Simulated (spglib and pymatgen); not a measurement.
Space group Cmcm (No. 63); a = 4.510 Å, b = 11.826 Å, c = 8.013 Å, α = β = γ = 90.00°

```tsv
atom	site	symmetry	x	y	z
Ba	4c	m2m	0.0000	0.0487	0.7500
In	8f	m..	0.0000	0.6704	0.0561
Rh	4c	m2m	0.0000	0.2167	0.2500
```

### Question
What layers does a cut along (110) meet, and what is the surface unit cell?

### Answer
Surface mesh 6.328 Å × 8.013 Å, angle 90.0°, area 50.71 Å². The stacking repeats (up to a lateral shift) every 4.214 Å. Layers (atoms within 0.1 Å grouped), per mesh:

```tsv
layer	height (Å)	atoms	gap to next (Å)
1	0.00	In2	0.48
2	0.48	Rh	0.71
3	1.18	Ba	0.41
4	1.59	Ba	0.71
5	2.30	Rh	0.48
6	2.78	In2	1.44
```

Structure: Materials Project mp-11078, relaxed with DFT. By spglib and pymatgen, symprec 0.01 Å.
